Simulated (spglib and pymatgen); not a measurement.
## K2NaBiCl6 in Fm-3m

Space group Fm-3m (No. 225); a = 10.8976 Å, b = 10.8976 Å, c = 10.8976 Å, α = 90.00°, β = 90.00°, γ = 90.00°

```tsv
atom	site	symmetry	x	y	z
K	8c	-43m	0.2500	0.2500	0.2500
Na	4b	m-3m	0.5000	0.5000	0.5000
Bi	4a	m-3m	0.0000	0.0000	0.0000
Cl	24e	4m.m	0.0000	0.0000	0.2485
```

Q: Decompose the zone-centre vibrations into irreducible representations and say which are IR or Raman active.

A: Point group m-3m, 10 atoms in the primitive cell, 30 modes. Γ = A1g + Eg + T1g + 2T2g + 5T1u + T2u. Acoustic: T1u. IR active: 4T1u. Raman active: A1g + Eg + 2T2g. Silent: T1g + T2u. (Labels as in phonopy's character tables, standard setting.)

Structure: Materials Project mp-1110896, relaxed with DFT. Analysis: spglib and pymatgen, 0.01 Å.
